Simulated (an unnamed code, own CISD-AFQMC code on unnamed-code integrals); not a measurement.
H2OSi, SMILES `O=[SiH2]` (excited triplet) (charge 0, multiplicity 3). This triplet is an excited state, 2.77 eV above the relaxed singlet at the level composite: frozen-core CCSD(T) with HF/cc-pV5Z and the correlation energy extrapolated as X^-3 from cc-pVQZ and cc-pV5Z, plus CCSDT(Q) minus CCSD(T) in cc-pVTZ // B3LYP-D3(BJ)/def2-TZVP (unnamed code).

Cartesian coordinates (Å):
SMILES: O=[SiH2]
```xyz
4

O      1.3801    -0.5172    -0.1263
Si    -0.0789     0.0237     0.4505
H     -1.0824    -0.9019    -0.1774
H     -0.2188     1.3954    -0.1467
```
Charge 0, spin multiplicity 3.

Frozen-core energies in cc-pVTZ from the unnamed code at a geometry from B3LYP-D3(BJ)/def2-TZVP; the HF reference has <S^2> = 2.02 and the T1 diagnostic is 0.027.

| level | energy (Ha) | difference from CCSDT(Q) (mHa) |
|---|---|---|
| HF | -364.94092 | 333.72 |
| MP2 | -365.23044 | 44.20 |
| CCSD | -365.26210 | 12.54 |
| CCSD(T) | -365.27260 | 2.04 |
| CCSDT | -365.27410 | 0.54 |
| phaseless AFQMC, CISD trial (own CISD-AFQMC code on the unnamed code integrals; ±0.23 mHa) | -365.27355 | 1.09 |
| CCSDT(Q) | -365.27464 | 0.00 |
